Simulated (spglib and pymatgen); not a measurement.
Data:

```
Ca4MgB4H6(CO9)2
1.0
    8.96376    -4.35545     0.00000
    8.96376     4.35545     0.00000
   -0.93950     0.00000     4.42580
Ca Mg B H C O
4 1 4 6 2 18
Direct
  0.38660   0.92520   0.15850
  0.61340   0.07480   0.84150
  0.07480   0.61340   0.84150
  0.92520   0.38660   0.15850
  0.00000   0.00000   0.00000
  0.22420   0.77580   0.50000
  0.77580   0.22420   0.50000
  0.09680   0.09680   0.61860
  0.90320   0.90320   0.38140
  0.39330   0.61950   0.20550
  0.60670   0.38050   0.79450
  0.38050   0.60670   0.79450
  0.61950   0.39330   0.20550
  0.21340   0.21340   0.69910
  0.78660   0.78660   0.30090
  0.30500   0.30500   0.24870
  0.69500   0.69500   0.75130
  0.10110   0.10110   0.31060
  0.89890   0.89890   0.68940
  0.19180   0.91980   0.72020
  0.80820   0.08020   0.27980
  0.08020   0.80820   0.27980
  0.91980   0.19180   0.72020
  0.36530   0.72310   0.32610
  0.63470   0.27690   0.67390
  0.27690   0.63470   0.67390
  0.72310   0.36530   0.32610
  0.58480   0.84600   0.64920
  0.41520   0.15400   0.35080
  0.15400   0.41520   0.35080
  0.84600   0.58480   0.64920
  0.17510   0.17510   0.82410
  0.82490   0.82490   0.17590
  0.34340   0.34340   0.03530
  0.65660   0.65660   0.96470
```

Question: What is the symmetry of this crystal? Give space group, standard cell and sites.

Answer: Monoclinic, point group 2/m, Pearson symbol mS70; the primitive cell holds 35 atoms. Sites, in one of the equivalent choices of origin:

Space group C2/m (No. 12); a = 17.9275 Å, b = 8.7109 Å, c = 4.5244 Å, α = γ = 90.00°, β = 101.98°

```csv
atom,site,symmetry,x,y,z
Ca,8j,1,0.1559,0.2307,0.1585
Mg,2a,2/m,0.0000,0.0000,0.0000
B,4h,2,0.5000,0.2758,0.5000
B,4i,m,0.0968,0.0000,0.6186
H,8j,1,0.0064,0.3869,0.2055
H,4i,m,0.2134,0.0000,0.6991
C,4i,m,0.3050,0.0000,0.2487
O,4i,m,0.1011,0.0000,0.3106
O,8j,1,0.0558,0.1360,0.7202
O,8j,1,0.0442,0.3211,0.3261
O,8j,1,0.2846,0.1306,0.3508
O,4i,m,0.1751,0.0000,0.8241
O,4i,m,0.3434,0.0000,0.0353
```

Structure: Materials Project mp-697563, relaxed with DFT. By spglib and pymatgen, symprec 0.01 Å.
